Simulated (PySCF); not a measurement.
Gas-phase reaction: SnCl₂ + SnI₄ = 2 SnI₂ + Cl₂

Energies from PySCF, thermal terms from the rigid-rotor harmonic-oscillator model, ideal gas at 1 bar. † marks an energy on the PBE0/def2-TZVP geometry and frequencies; other levels use their own. MP2 freezes the core. All species are closed-shell singlets. B3LYP is the form with VWN-RPA correlation. I, Sn: scalar-relativistic def2 core potential, no spin-orbit coupling. MP2 isn't extrapolated to the basis-set limit.

```tsv
level	ΔH°(298 K), kJ
B3LYP/def2-TZVP†	(withheld)
BLYP/def2-TZVP†	(withheld)
M06-2X/def2-TZVP†	320
MP2/def2-TZVPP†	335
PBE0/def2-TZVP	293
r2SCAN/def2-TZVP†	308
LDA/def2-TZVP†	(withheld)
```

Task: Some entries are withheld; supply them.

Result: 
- B3LYP/def2-TZVP†, ΔH°(298 K), kJ: 263
- BLYP/def2-TZVP†, ΔH°(298 K), kJ: 235
- LDA/def2-TZVP†, ΔH°(298 K), kJ: 297
